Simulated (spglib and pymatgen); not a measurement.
An unreduced description of a crystal follows.

```cif
data_B6Co14Ho4
_chemical_formula_sum 'B6 Co14 Ho4'
_space_group_name_H-M_alt 'P 1'
_space_group_IT_number 1
_cell_length_a 13.74365
_cell_length_b 12.80229
_cell_length_c 13.74365
_cell_angle_alpha 21.329
_cell_angle_beta 20.957
_cell_angle_gamma 21.329
loop_
_space_group_symop_operation_xyz
  'x, y, z'
loop_
_atom_site_label
_atom_site_type_symbol
_atom_site_fract_x
_atom_site_fract_y
_atom_site_fract_z
_atom_site_occupancy
B1 B 0.00267 0.93464 0.19537 1
B2 B 0.00267 0.70264 0.19537 1
B3 B 0.66934 0.60131 0.86203 1
B4 B 0.66934 0.83331 0.86203 1
B5 B 0.00267 0.16664 0.19537 1
B6 B 0.66934 0.36931 0.86203 1
Co1 Co 0.33601 0.42187 0.02870 1
Co2 Co 0.66934 0.10131 0.86203 1
Co3 Co 0.83601 0.15167 0.02870 1
Co4 Co 0.33601 0.11407 0.02870 1
Co5 Co 0.83601 0.92187 0.02870 1
Co6 Co 0.83601 0.65167 0.52870 1
Co7 Co 0.83601 0.38427 0.02870 1
Co8 Co 0.83601 0.61407 0.02870 1
Co9 Co 0.83601 0.11407 0.52870 1
Co10 Co 0.33601 0.88427 0.02870 1
Co11 Co 0.33601 0.65167 0.02870 1
Co12 Co 0.83601 0.88427 0.52870 1
Co13 Co 0.83601 0.42187 0.52870 1
Co14 Co 0.00267 0.43464 0.19537 1
Ho1 Ho 0.33601 0.50727 0.52870 1
Ho2 Ho 0.33601 0.02867 0.52870 1
Ho3 Ho 0.33601 0.26797 0.52870 1
Ho4 Ho 0.33601 0.76797 0.52870 1
```

Question: Reduce this cell to its standard setting and name the space group.

Answer: Hexagonal, point group 6/mmm, Pearson symbol hP24; the primitive cell holds 24 atoms. Sites, in one of the equivalent choices of origin:

Space group P6/mmm (No. 191); a = 4.999 Å, b = 4.999 Å, c = 12.802 Å, α = 90.00°, β = 90.00°, γ = 120.00°

```
atom  site  symmetry       x       y       z
----  ----  --------  ------  ------  ------
Ho      1b     6/mmm  0.0000  0.0000  0.5000
Ho      2e       6mm  0.0000  0.0000  0.2607
Ho      1a     6/mmm  0.0000  0.0000  0.0000
Co      2c      -6m2  0.3333  0.6667  0.0000
Co      6i       2mm  0.5000  0.5000  0.3837
Co      6i       2mm  0.5000  0.5000  0.1539
B       4h       3m.  0.3333  0.6667  0.2680
B       2d      -6m2  0.3333  0.6667  0.5000
```

The structure is the DFT-relaxed one (GGA, GGA+U or r2SCAN) of Materials Project entry mp-976597. Worked out with spglib and pymatgen to 0.01 Å.
